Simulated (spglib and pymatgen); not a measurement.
Space group P6₃/m (No. 176); a = b = 8.139 Å, c = 5.042 Å, α = β = 90.00°, γ = 120.00°

```tsv
atom	site	symmetry	x	y	z
Gd	6h	m..	0.3824	0.3147	0.2500
Mn	2b	-3..	0.0000	0.0000	0.0000
Mn	2c	-6..	0.3333	0.6667	0.2500
C	6h	m..	0.0360	0.2293	0.2500
C	6h	m..	0.1397	0.4229	0.2500
```

**Question.** What layers does a cut along (001) meet, and what is the surface unit cell?

**Answer.** Surface mesh 8.139 Å × 8.139 Å, angle 120.0°, area 57.37 Å². The stacking repeats (up to a lateral shift) every 5.042 Å. Layers (atoms within 0.1 Å grouped), per mesh:

```
layer  height (Å)      atoms  gap to next (Å)
-----  ----------  ---------  ---------------
1            0.00  C6 Gd3 Mn             1.26
2            1.26         Mn             1.26
3            2.52  C6 Gd3 Mn             1.26
4            3.78         Mn             1.26
```

The structure is the DFT-relaxed one (GGA, GGA+U or r2SCAN) of Materials Project entry mp-28826. Analysis: spglib and pymatgen, 0.01 Å.
